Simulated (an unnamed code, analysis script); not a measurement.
# Energy of spin spirals in MnPd

Wanted: E(q) and the moments of MnPd along a path through the zone.

Program: the unnamed code. Level of theory: PBEsol, PAW set soft_1 (files made for PBE). Results are calculated unless marked as measured.

## Step 1: The starting structure

The structure is tetragonal, space group P4/mmm (No. 123). The conventional cell has a = 2.877 Å, b = 2.877 Å, c = 3.585 Å, α = 90.00°, β = 90.00°, γ = 90.00°. Mn has 8 Pd at 2.71 Å and 4 Mn at 2.88 Å nearest. Nearest to Pd lie 8 Mn at 2.71 Å and 4 Pd at 2.88 Å. Farther neighbours are not listed.

## Step 2: The collinear state

A collinear run comes first: it shows whether moments survive, and how large they are.

Input file input.yaml:

```yaml
crystal:
  lattice:
    - [2.877, 0.0, 0.0]
    - [0.0, 2.877, 0.0]
    - [0.0, 0.0, 3.585]
  atoms:
    - { symbol: Mn, position: [0.0, 0.0, 0.0], spin: 3.5 }
    - { symbol: Pd, position: [0.5, 0.5, 0.5] }
magnetization:
  spin_polarized: true
kpoints:
  mp_grid: { grid: [10, 10, 8] }
hamiltonian:
  xc: pbesol
  pseudopotentials: { kind: paw, paw: { folder: soft_1 }, xc_functional: pbe }
scf:
  occupations: { method: fermi_dirac, width: 0.05 }
  max_iter: 120
  convergence: { dr2_threshold: 1.0e-08 }
  lower_state_search: "off"
output:
  write_density: true
  write_potential: true
  elf: true
  volumetric_format: npy
```

Launch:

```sh
$ dft run input.yaml --threads 1 --pin off --max-ram 2048MiB --backend cpu --events-out ev --progress --plain --runs-dir out
```

Numbers of over 12 decimals in the logs are rounded to 6 here.

The program printed:

```text
Engine: dft, aarch64-unknown-linux-gnu
Pseudopotentials: kind: paw
Pseudopotential: Mn, paw, valence charge 15, recommended cutoff 420 eV (normal), soft_1/Mn.paw
Pseudopotential: Pd, paw, valence charge 18, recommended cutoff 420 eV (normal), soft_1/Pd.paw
Functional definition: PBEsol
  exchange = pbesol_x
  correlation = pbesol_c
Crystal: 2 atoms, lattice volume = 29.674 Å³
Basis set: ecut = 420 eV, 575 PW (Γ)
Bands: 23, of which v1, the nominal top of the filled ones, is band 17 counted from 1 (16 counted from 0)
Symmetry: 16 space group operations
Space group: P4/mmm (ITA 123), of the structure as read, at distance tolerance 3.1e-5 Å
Magnetic group: BNS 123.339 (UNI 999), of the structure as read, at distance tolerance 3.1e-5 Å
k-points: 105 of 800
Non-local potential: Mn, projectors of the file, l = 0: 3, l = 1: 2, l = 2: 3, l = 3: 1
Non-local potential: Pd, projectors of the file, l = 0: 2, l = 1: 2, l = 2: 2, l = 3: 1
PAW form: soft (Blöchl's): semilocal exchange-correlation on the pseudo side does not see the compensation charge
PAW frozen core: Mn, regenerated for the run's functional, and the local potential with it (the file was generated under x = pbe(κ = 0.804, μ = 0.219515), c = pbe(β = 0.066725))
PAW frozen core: Pd, regenerated for the run's functional, and the local potential with it (the file was generated under x = pbe(κ = 0.804, μ = 0.219515), c = pbe(β = 0.066725))
PAW one-centre angular grid: Mn, 590 points (default); XC on 64 Gauss nodes
PAW one-centre angular grid: Pd, 590 points (default); XC on 64 Gauss nodes
Initial density: superposition of atomic densities (chi_scale 0.1, normalization cell)
Starting moments: Σ|m| = 3.5 μB on 1 of 2 sites
Initial wavefunctions: pseudopotential atomic-orbital guess
Functional: x = pbesol(κ = 0.804, μ = 0.123457), c = pbesol(β = 0.046)
SCF iter   1: F=—  HF=-10782.846847 eV  |F-HF|=—  |Δ(HF+E_count)|=         —  Δρ=3.55e-1 (↑2.00e-1 ↓3.55e-1)  dr2=1.25e2  dr2_m=3.44e0  M=1.595 μB ∫|m|=1.718 μB  β_m=0.30  ethr=3.10e-3  ⟨swp⟩=5.1  Hψ=18345  notcnv=0
preconditioner: auto → none  [metal: Δε(μ)=0.010 eV  Ē_g=8.400 eV  σ=0.050 eV  W_gap=0.05  n_scr=6 (ndim 8)  ℏωp=28.1 eV  f_vac=0.000  D(μ)=2.93/eV (n_scr^D=36)  sad-step TF]
SCF iter   2: F=—  HF=-10778.466729 eV  |F-HF|=—  |Δ(HF+E_count)|=    4.38e0  Δρ=1.91e-1 (↑1.91e-1 ↓1.09e-1)  dr2=2.32e1  dr2_m=5.14e-1  M=3.129 μB ∫|m|=3.157 μB  β_m=0.30  ethr=3.10e-3  ⟨swp⟩=3.2  Hψ=12386  notcnv=0  defer=83
SCF iter   3: F=—  HF=-10775.562920 eV  |F-HF|=—  |Δ(HF+E_count)|=    2.90e0  Δρ=6.45e-2 (↑4.63e-2 ↓6.45e-2)  dr2=1.21e0  dr2_m=5.35e-1  M=4.208 μB ∫|m|=4.229 μB  β_m=0.30  ethr=3.10e-3  ⟨swp⟩=3.0  Hψ=11477  notcnv=0  defer=233
SCF iter   4: F=—  HF=-10775.496093 eV  |F-HF|=—  |Δ(HF+E_count)|=   6.68e-2  Δρ=4.44e-2 (↑3.17e-2 ↓4.44e-2)  dr2=2.56e-1  dr2_m=3.31e-1  M=4.242 μB ∫|m|=4.273 μB  β_m=0.30  ethr=3.10e-3  ⟨swp⟩=2.0  Hψ=7410  notcnv=0  defer=225
SCF iter   5: F=—  HF=-10775.519722 eV  |F-HF|=—  |Δ(HF+E_count)|=   2.36e-2  Δρ=2.80e-2 (↑2.80e-2 ↓2.79e-2)  dr2=9.75e-3  dr2_m=2.09e-1  M=4.256 μB ∫|m|=4.298 μB  β_m=0.30  ethr=7.74e-4  ⟨swp⟩=2.7  Hψ=8605  notcnv=0  defer=225
Mixer restart at iter 5: flushing history
spin-set hold released at iteration 5 (the charge has settled, or the pull on large starting moments outlasts its swing): the magnetisation degrees of freedom join the quasi-Newton model from the next iteration; the mixer history was flushed
SCF iter   6: F=—  HF=-10775.543419 eV  |F-HF|=—  |Δ(HF+E_count)|=   2.37e-2  Δρ=2.29e-2 (↑2.04e-2 ↓2.29e-2)  dr2=1.46e-2  dr2_m=1.25e-1  M=4.283 μB ∫|m|=4.331 μB  β_m=0.65  ethr=2.95e-5  ⟨swp⟩=2.2  Hψ=7726  notcnv=0  defer=220
SCF iter   7: F=—  HF=-10775.843629 eV  |F-HF|=—  |Δ(HF+E_count)|=   3.00e-1  Δρ=4.73e-2 (↑3.38e-2 ↓4.73e-2)  dr2=2.55e0  dr2_m=2.21e-2  M=4.241 μB ∫|m|=4.319 μB  β_m=0.30  ethr=2.95e-5  ⟨swp⟩=3.1  Hψ=11237  notcnv=0  defer=220  recentre
SCF iter   8: F=—  HF=-10775.572844 eV  |F-HF|=—  |Δ(HF+E_count)|=   2.71e-1  Δρ=6.58e-3 (↑4.74e-3 ↓6.58e-3)  dr2=1.63e-3  dr2_m=8.62e-3  M=4.321 μB ∫|m|=4.388 μB  β_m=0.34  ethr=2.95e-5  ⟨swp⟩=2.9  Hψ=11587  notcnv=0  defer=203
SCF iter   9: F=—  HF=-10775.574977 eV  |F-HF|=—  |Δ(HF+E_count)|=   2.13e-3  Δρ=9.46e-4 (↑5.92e-4 ↓9.46e-4)  dr2=1.38e-4  dr2_m=1.18e-4  M=4.335 μB ∫|m|=4.410 μB  β_m=0.63  ethr=4.93e-6  ⟨swp⟩=2.0  Hψ=6556  notcnv=0  defer=202
SCF iter  10: F=—  HF=-10775.575055 eV  |F-HF|=—  |Δ(HF+E_count)|=   7.82e-5  Δρ=3.31e-4 (↑3.31e-4 ↓2.34e-4)  dr2=3.02e-5  dr2_m=1.09e-5  M=4.335 μB ∫|m|=4.411 μB  β_m=0.70  ethr=4.19e-7  ⟨swp⟩=2.2  Hψ=6170  notcnv=0  defer=202
SCF iter  11: F=—  HF=-10775.575067 eV  |F-HF|=—  |Δ(HF+E_count)|=   1.14e-5  Δρ=7.41e-5 (↑5.31e-5 ↓7.41e-5)  dr2=6.16e-6  dr2_m=1.18e-7  M=4.334 μB ∫|m|=4.411 μB  β_m=0.77  ethr=9.14e-8  ⟨swp⟩=2.3  Hψ=7770  notcnv=0  defer=202
SCF iter  12: F=—  HF=-10775.575066 eV  |F-HF|=—  |Δ(HF+E_count)|=   1.10e-6  Δρ=2.25e-5 (↑9.82e-6 ↓2.25e-5)  dr2=3.42e-7  dr2_m=1.54e-8  M=4.334 μB ∫|m|=4.412 μB  β_m=0.77  ethr=1.87e-8  ⟨swp⟩=1.0  Hψ=4630  notcnv=0  defer=202
SCF iter  13: F=—  HF=-10775.575066 eV  |F-HF|=—  |Δ(HF+E_count)|=   3.38e-8  Δρ=5.59e-6 (↑1.63e-6 ↓5.59e-6)  dr2=1.18e-8  dr2_m=3.01e-9  M=4.334 μB ∫|m|=4.412 μB  β_m=0.80  ethr=1.04e-9  ⟨swp⟩=1.3  Hψ=4860  notcnv=0  defer=202
SCF iter  14: F=-10775.575066 eV  HF=-10775.575066 eV  |F-HF|=1.82e-11  |Δ(HF+E_count)|=  4.33e-10  Δρ=1.09e-6 (↑1.09e-6 ↓9.38e-7)  dr2=1.84e-10  dr2_m=2.36e-10  M=4.334 μB ∫|m|=4.412 μB  ethr=3.03e-11  ⟨swp⟩=5.1  Hψ=11982  notcnv=0
SCF 1 converged in 14 iterations: F = -10775.575066 eV  dr2 = 1.84e-10
  greatest PAW one-centre occupation: 1.000 electrons in one spin orbital (limit 2), on the Mn atom at site 0 (counted from 0), in its partial waves of l = 0
SCF converged after 14 iterations
Magnetization: 4.3342 μB (18.6671 up, 14.3329 down)
Absolute magnetization: 4.4117 μB (∫|ρ↑−ρ↓|, with the PAW one-centre terms)
Spin contamination: 0.0861 ħ² per cell (⟨S²⟩ above its minimum at these occupations)
Per-site moments (μB) at R_I (Å): [(3.857569, 1.118447), (0.358223, 1.118447)]
Free energy (F): -10775.575066 eV
Harris-Foulkes:  -10775.575066 eV  (|F-HF|=1.82e-11)
Internal energy: -10775.568483 eV  (E = F + TS)
E sigma→0 (E₀):  -10775.571774 eV
Entropy (-TS):   -0.006583 eV (-3.291 meV/atom)
Fermi energy:    17.139171 eV
--- Per-component energies (eV) ---
  E_band       = -399.496365
  E_kinetic    = 762.173206
  E_local      = -4004.955399  (includes V_loc(G=0)·N_el)
  E_nonlocal   = 835.074690
  E_hartree    = 1548.612750
  E_xc         = -244.853750
  E_vxc        = -312.269438  (∫ρ·V_xc dr)
  E_paw        = -5044.204148  (= ΣΔE_a)
  E_vpaw       = -776.744610  (= ΣTr[D̂ρ^β])
  E_aug_tail   = 0.000316  (compensation charges beyond the density's cutoff)
  E_ewald      = -4627.888324
  E_core_change = 0.472176  (= ΣΔE_core)
  E_smearing   = -0.006583  (= −TS)
  E_closure    = -0.000000  (closes the sum)
  Σ components = -10775.575066   (vs F -10775.575066, Δ=0.00e0)
--- Band table (eV; the first three rows and the last of 210) ---
  k-point 0 ↑: bands = [... 13 lower, 14.6465, 14.8788, 15.6659, 16.3006, 16.5709, 16.5709, 20.8277, 27.3372, ... 2 higher]
  k-point 1 ↑: bands = [... 13 lower, 14.5375, 14.9286, 15.6051, 16.2424, 16.4004, 16.4004, 19.8257, 27.7437, ... 2 higher]
  k-point 2 ↑: bands = [... 13 lower, 14.2427, 15.0719, 15.4397, 15.9723, 15.9723, 16.0788, 17.9315, 28.8696, ... 2 higher]
  k-point 104 ↓: bands = [... 13 lower, 16.6044, 16.6044, 16.6499, 19.3151, 20.0936, 25.2648, 25.2648, 25.2864, ... 2 higher]
```

Elapsed: 8.8 s, on 1 thread of Arm Neoverse V2, shared host; peak memory 0.34 GiB.

In the SCF lines HF is the Harris–Foulkes energy and dr2 the Hartree energy of the density residual, in eV; the loop may stop once dr2 is under the threshold and the program's other checks hold. Hψ counts applications of the Hamiltonian.

Spin moment in the atom's sphere by atom:

```csv
atom,spin moment in the atom's sphere (μB)
Mn1,3.86
Pd2,0.36
```

Tables count atoms from 1; parts of the log count from 0.

The run ends ferromagnetic, with a net moment of 4.33 μB a cell. With one Mn atom carrying the moment, parallel order of its images is forced by the cell, not found.

Spin density in the ac plane at fractional y = 0.000, with atoms of Mn within 0.2 Å of it.

Ten even steps from '_' (0.0 e/Å³) to '@' (8.5 e/Å³):
```
##++--..________________..--++
--::..____________________..::
....________________________..
______________________________
______________________________
______________________________
______________________________
______________________________
______________________________
______________________________
______________________________
______________________________
______________________________
______________________________
....________________________..
--::..____________________..::
##++--..________________..--++
@@##--..________________..--##
```
Columns run along a (2.9 Å), rows up along c (3.6 Å). Atoms in or near the plane, at fractional coordinates: Mn at (0.00, 0.00).

Valence density in the ac plane at fractional y = 0.000, with atoms of Mn within 0.2 Å of it. It is the smooth field of the valence electrons, not physical close to the nuclei.

Values in e/Å³, 17 rows by 15 columns, each cell a mean:
```
23 19 10  3  1  0  0  0  0  0  0  1  3 10 19
11  9  5  2  1  0  0  0  0  0  0  1  2  5  9
 3  3  2  1  0  0  0  0  0  0  0  0  1  2  3
 1  1  1  0  0  0  0  0  0  0  0  0  0  1  1
 0  0  0  0  0  0  0  0  0  0  0  0  0  0  0
 0  0  0  0  0  0  0  0  0  0  0  0  0  0  0
 0  0  0  0  0  0  0  0  0  0  0  0  0  0  0
 0  0  0  0  0  0  0  0  0  0  0  0  0  0  0
 0  0  0  0  0  0  0  0  0  0  0  0  0  0  0
 0  0  0  0  0  0  0  0  0  0  0  0  0  0  0
 0  0  0  0  0  0  0  0  0  0  0  0  0  0  0
 0  0  0  0  0  0  0  0  0  0  0  0  0  0  0
 1  1  1  0  0  0  0  0  0  0  0  0  0  1  1
 3  3  2  1  0  0  0  0  0  0  0  0  1  2  3
10  8  5  2  1  0  0  0  0  0  0  1  2  5  8
23 18  9  3  1  0  0  0  0  0  0  1  3  9 18
30 24 12  4  1  0  0  0  0  0  0  1  4 12 24
```
Columns run along a (2.9 Å), rows up along c (3.6 Å). Atoms in or near the plane, at fractional coordinates: Mn at (0.00, 0.00).

ELF in the ac plane at fractional y = 0.000, with atoms of Mn within 0.2 Å of it. It is the smooth field of the valence electrons, not physical close to the nuclei.

Ten even steps from '_' (0.13) to '@' (0.81):
```
@@%%##==::____....____::==##%%
####++--..____....____..--++##
++==--..____..::::..____..--==
::....____..::::::::..____....
________..::::::::::::..______
______....::::::::::::....____
____......::::....::::......__
..............................
..............................
..............................
____......::::....::::......__
______....::::::::::::....____
________..::::::::::::..______
::....____..::::::::..____....
++==--..____..::::..____..--==
####++--..____....____..--++##
@@%%##==::____....____::==##%%
@@@@##++::____________::++##@@
```
Columns run along a (2.9 Å), rows up along c (3.6 Å). Atoms in or near the plane, at fractional coordinates: Mn at (0.00, 0.00).

## Step 3: Mesh refined

Levels at the Fermi energy are partly filled, so moments and energy differences can hang on the k-mesh, and the state is solved again on a denser one.

input.yaml, the sections that differ from step 2:

```yaml
crystal:
  lattice:
    - [2.877, 0.0, 0.0]
    - [0.0, 2.877, 0.0]
    - [0.0, 0.0, 3.585]
  atoms:
    - { symbol: Mn, position: [0.0, 0.0, 0.0], spin: 3.86 }
    - { symbol: Pd, position: [0.5, 0.5, 0.5] }
kpoints:
  mp_grid: { grid: [13, 13, 11] }
basis:
  ecutwfc: 420.0
checkpoint:
  read: start
  write: ck
  compress: false
  write_wavefunctions: false
  write_every: 100000
# magnetization, hamiltonian, scf: as in step 2
# output: removed
```

Launch:

```sh
$ dft run input.yaml --threads 4 --pin off --max-ram 8192MiB --backend cpu --events-out ev --progress --plain --runs-dir out
```

The program printed:

```text
[...]
SCF converged after 7 iterations
Magnetization: 4.3437 μB (18.6718 up, 14.3282 down)
Absolute magnetization: 4.4232 μB (∫|ρ↑−ρ↓|, with the PAW one-centre terms)
[...]
Per-site moments (μB) at R_I (Å): [(3.871355, 1.118447), (0.353796, 1.118447)]
Free energy (F): -10775.571534 eV
[...]
Internal energy: -10775.564134 eV  (E = F + TS)
E sigma→0 (E₀):  -10775.567834 eV
Entropy (-TS):   -0.007400 eV (-3.700 meV/atom)
Fermi energy:    17.143746 eV
[...]
```

Elapsed: 2 s, on 4 threads; peak memory 0.41 GiB.

Spin moment in the atom's sphere by atom:

```
atom  spin moment in the atom's sphere (μB)
 Mn1                                   3.87
 Pd2                                   0.35
```

The run ends ferromagnetic, with a net moment of 4.34 μB a cell, against 4.33 μB on the first mesh.

Each spiral starts from these moments, tilted 90° from the rotation axis z (a flat spiral); sizes are free, while the program holds flat spirals in their plane. Spin–orbit coupling is switched off, so the energy does not depend on how the axis lies in the crystal. The folder named start holds the saved collinear state, from which each run begins.

The runs on spinors take the mesh 12×12×12.

## Step 4: q = (0, 0, 0)

The reference is the same input at q = 0, so that basis and exchange-correlation form match those at other q. Every q is chosen so that q/2 is a mesh vector: every spiral then samples the k-points of q = 0, and much mesh noise cancels.

input.yaml, the sections that differ from step 3:

```yaml
crystal:
  lattice:
    - [2.877, 0.0, 0.0]
    - [0.0, 2.877, 0.0]
    - [0.0, 0.0, 3.585]
  atoms:
    - { symbol: Mn, position: [0.0, 0.0, 0.0], spin: 3.87, spin_axis: [1.0, 0.0, 0.0] }
    - { symbol: Pd, position: [0.5, 0.5, 0.5] }
kpoints:
  mp_grid: { grid: [12, 12, 12] }
magnetization:
  noncollinear: true
  spin_spiral: { q: [0.0, 0.0, 0.0] }
checkpoint:
  read: start
# hamiltonian, scf, basis: as in step 3
```

Launch:

```sh
$ dft run input.yaml --threads 1 --pin off --max-ram 2048MiB --backend cpu --events-out ev --progress --plain --runs-dir out
```

The program printed:

```text
Warning: checkpoint.read: spin treatment differs: saved collinear, current noncollinear; the saved charge density seeds this run and the saved magnetisation is carried along the axis that this deck's starting moments share; the saved density holds an absolute magnetisation of 4.4e0 μB; saved orbitals and DFT+U occupations are not carried; the saved PAW projector densities are carried along that axis
Warning: checkpoint.read: magnetization.spin_spiral differs: saved none, current q = [0, 0, 0]; the saved state is no spin spiral's: the SCF starts from none of its orbitals and from its density, each atom's moment turned about z as a whole to its place on this deck's spiral. A spiral's own state at q: [0, 0, 0] serves better
[...]
Crystal: 2 atoms, lattice volume = 29.674 Å³
Basis set: ecut = 420 eV, 575 PW (Γ)
Bands: 42, of which v1, the nominal top of the filled ones, is band 33 counted from 1 (32 counted from 0)
Symmetry: 16 space group operations
k-points: 196 of 1728
Spin spiral: q = (0, 0, 0) of the reciprocal vectors; moments are told in the frame that turns with it, a site's in that at the site
[...]
SCF iter   1: F=—  HF=-10775.572955 eV  |F-HF|=—  |Δ(HF+E_count)|=         —  Δρ=1.32e-3  dr2=1.20e-4  dr2_m=1.19e-4  ethr=2.09e-7  |M|=4.37e0 ∫|m|=4.44e0 μB  |m|>n=0.0e0 m-floor=0.0e0 τ_xc=2.6e-15 mc-row=0.0e0  β_m=0.30  ⟨swp⟩=3.0  Hψ=46641  notcnv=0
eigensolver tolerance schedule calibrated: the retry pair's looser diagonalisation under-reported the residual by θ = 0.43 (0.10/decade); ethr = c·dr2/N_el runs at the constant in force after the calibration composes with the one it found (an armed cap, an earlier calibration), c = 9.5e-2
[...]
SCF iter   2: F=—  HF=-10775.572995 eV  |F-HF|=—  |Δ(HF+E_count)|=   3.98e-5  Δρ=1.06e-3  dr2=1.41e-4  dr2_m=7.65e-5  ethr=2.09e-7  |M|=4.37e0 ∫|m|=4.44e0 μB  |m|>n=0.0e0 m-floor=0.0e0 τ_xc=1.2e-9 mc-row=0.0e0  β_m=0.32  ⟨swp⟩=2.0  Hψ=11641  notcnv=0
[...]
SCF iter   7: F=-10775.573021 eV  HF=-10775.573021 eV  |F-HF|=1.60e-10  |Δ(HF+E_count)|=   4.58e-9  Δρ=6.48e-6  dr2=1.86e-9  dr2_m=2.86e-9  ethr=2.88e-11  |M|=4.37e0 ∫|m|=4.44e0 μB  |m|>n=0.0e0 m-floor=0.0e0 τ_xc=2.6e-9 mc-row=0.0e0  ⟨swp⟩=2.1  Hψ=15530  notcnv=0
SCF 1 converged in 7 iterations: F = -10775.573021 eV  dr2 = 1.86e-9
[...]
SCF converged after 7 iterations
Magnetization: |M| = 4.3693 μB,  M = (+4.3693, +0.0000, +0.0000) μB
Absolute magnetization: 4.4403 μB (∫|m|, with the PAW one-centre terms)
  site 0: m = (+3.8773, +0.0000, +0.0000) μB, |m| = 3.8773 μB  (R = 1.12 Å)
  site 1: m = (+0.3661, +0.0000, +0.0000) μB, |m| = 0.3661 μB  (R = 1.12 Å)
Free energy (F): -10775.573021 eV
[...]
Internal energy: -10775.564983 eV  (E = F + TS)
E sigma→0 (E₀):  -10775.569002 eV
Entropy (-TS):   -0.008039 eV (-4.019 meV/atom)
Fermi energy:    17.152993 eV
[...]
```

It took 45 s on 1 thread; peak memory 0.61 GiB.

The largest moment is 3.88 μB, against 3.87 μB in the collinear run.

## Step 5: q = (0, 0, 0.333)

Only q changes. The cell stays that of the crystal, since the generalised Bloch theorem carries the rotation from cell to cell.

input.yaml: that of step 4 with these lines changed.

```diff
@@ -22,3 +22,3 @@
   noncollinear: true
-  spin_spiral: { q: [0.0, 0.0, 0.0] }
+  spin_spiral: { q: [0.0, 0.0, 0.33333333] }
 checkpoint:
```

The program printed:

```text
[...]
Crystal: 2 atoms, lattice volume = 29.674 Å³
Basis set: ecut = 420 eV, 575 PW (Γ)
Bands: 42, of which v1, the nominal top of the filled ones, is band 33 counted from 1 (32 counted from 0)
Symmetry: 8 space group operations
k-points: 196 of 1728
[...]
SCF iter   8: F=-10775.563278 eV  HF=-10775.563278 eV  |F-HF|=1.75e-10  |Δ(HF+E_count)|=   1.67e-7  Δρ=5.25e-6  dr2=3.18e-9  dr2_m=2.69e-9  ethr=3.03e-11  |M|=4.05e0 ∫|m|=4.28e0 μB  |m|>n=0.0e0 m-floor=0.0e0 τ_xc=9.6e-3 mc-row=0.0e0  ⟨swp⟩=2.0  Hψ=23112  notcnv=0
SCF 1 converged in 8 iterations: F = -10775.563278 eV  dr2 = 3.18e-9
[...]
SCF converged after 8 iterations
Magnetization: |M| = 4.0463 μB,  M = (+4.0463, -0.0000, +0.0000) μB
Absolute magnetization: 4.2856 μB (∫|m|, with the PAW one-centre terms)
  site 0: m = (+3.8593, -0.0000, +0.0000) μB, |m| = 3.8593 μB  (R = 1.12 Å)
  site 1: m = (+0.1803, -0.0000, +0.0000) μB, |m| = 0.1803 μB  (R = 1.12 Å)
Free energy (F): -10775.563278 eV
[...]
Internal energy: -10775.553137 eV  (E = F + TS)
E sigma→0 (E₀):  -10775.558207 eV
Entropy (-TS):   -0.010141 eV (-5.070 meV/atom)
Fermi energy:    17.174938 eV
[...]
```

Elapsed: 58 s, on 1 thread; peak memory 0.62 GiB.

The energy of the cell lies 9.74 meV above that at q = 0, and the largest moment is 3.86 μB against 3.88 μB.

[end of part 1 of 2]

[Logs and program files are shortened in this print: banners, set-up blocks, solver, clock and traceback lines can be left out without a mark of their own.]

[Logs are printed without paths, hosts, clocks, repeated set-up lines and the standing remarks that a program may print on its own settings, such as how far it seeks lower states.]

[Hosts, paths, dates, database ids (printed as entryN), source tags and the programs' standing remarks are cut or masked in the printed files.]
